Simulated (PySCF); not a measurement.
Gas-phase reaction: Si₂O₂ + 2 Cl₂ ⇌ 2 SiOCl₂

Energies from PySCF (xtb for GFN2), thermal terms from the rigid-rotor harmonic-oscillator model, ideal gas at 1 bar. † marks an energy on the PBE0/def2-TZVP geometry and frequencies; other levels use their own. MP2 and CCSD(T) freeze the core. All species are closed-shell singlets. Si₂O₂, SiOCl₂: computed as isolated molecules; such fragments, hydroxides, amides, oligomers or adducts are transient or little studied in the gas. MP2 isn't extrapolated to the basis-set limit. CCSD(T) isn't extrapolated to the basis-set limit.

CCSD(T)/def2-TZVPP† gives ΔH°(298 K) = -499 kJ.

What do M06-2X/def2-TZVP†, GFN2-xTB, MP2/def2-TZVPP† give?

M06-2X/def2-TZVP†: -467 kJ; GFN2-xTB: -632 kJ; MP2/def2-TZVPP†: -562 kJ. For scale, ΔH°(298 K) is -499 kJ at this level, -477 kJ at ωB97M-V/def2-TZVP†, and runs from -632 to -467 kJ over the 20 levels computed.
